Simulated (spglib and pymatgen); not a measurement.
## Sr₂P₇I in P2₁3

Space group P2₁3 (No. 198); a = b = c = 10.0365 Å, α = β = γ = 90.00°

```tsv
atom	site	symmetry	x	y	z
Sr	4a	.3.	0.3456	0.3456	0.3456
Sr	4a	.3.	0.5981	0.5981	0.5981
P	4a	.3.	0.7810	0.7810	0.7810
P	12b	1	0.1426	0.1920	0.5365
P	12b	1	0.0303	0.3575	0.4591
I	4a	.3.	0.1517	0.1517	0.1517
```

Q: List all atoms of the conventional cell.

A: 40 atoms, in fractional coordinates:

| atom | x | y | z |
|---|---|---|---|
| Sr | 0.1544 | 0.6544 | 0.8456 |
| Sr | 0.3456 | 0.3456 | 0.3456 |
| Sr | 0.6544 | 0.8456 | 0.1544 |
| Sr | 0.8456 | 0.1544 | 0.6544 |
| Sr | 0.0981 | 0.9019 | 0.4019 |
| Sr | 0.4019 | 0.0981 | 0.9019 |
| Sr | 0.5981 | 0.5981 | 0.5981 |
| Sr | 0.9019 | 0.4019 | 0.0981 |
| P | 0.2190 | 0.2810 | 0.7190 |
| P | 0.2810 | 0.7190 | 0.2190 |
| P | 0.7190 | 0.2190 | 0.2810 |
| P | 0.7810 | 0.7810 | 0.7810 |
| P | 0.0365 | 0.3574 | 0.8080 |
| P | 0.1426 | 0.1920 | 0.5365 |
| P | 0.1920 | 0.5365 | 0.1426 |
| P | 0.3080 | 0.4635 | 0.6426 |
| P | 0.3574 | 0.8080 | 0.0365 |
| P | 0.4635 | 0.6426 | 0.3080 |
| P | 0.5365 | 0.1426 | 0.1920 |
| P | 0.6426 | 0.3080 | 0.4635 |
| P | 0.6920 | 0.9635 | 0.8574 |
| P | 0.8080 | 0.0365 | 0.3574 |
| P | 0.8574 | 0.6920 | 0.9635 |
| P | 0.9635 | 0.8574 | 0.6920 |
| P | 0.0303 | 0.3575 | 0.4591 |
| P | 0.0409 | 0.9697 | 0.8575 |
| P | 0.1425 | 0.5409 | 0.5303 |
| P | 0.3575 | 0.4591 | 0.0303 |
| P | 0.4591 | 0.0303 | 0.3575 |
| P | 0.4697 | 0.6425 | 0.9591 |
| P | 0.5303 | 0.1425 | 0.5409 |
| P | 0.5409 | 0.5303 | 0.1425 |
| P | 0.6425 | 0.9591 | 0.4697 |
| P | 0.8575 | 0.0409 | 0.9697 |
| P | 0.9591 | 0.4697 | 0.6425 |
| P | 0.9697 | 0.8575 | 0.0409 |
| I | 0.1517 | 0.1517 | 0.1517 |
| I | 0.3483 | 0.8483 | 0.6517 |
| I | 0.6517 | 0.3483 | 0.8483 |
| I | 0.8483 | 0.6517 | 0.3483 |

Coordinates from mp-1195270 of the Materials Project (computed, not measured). (spglib and pymatgen; tolerance 0.01 Å.)
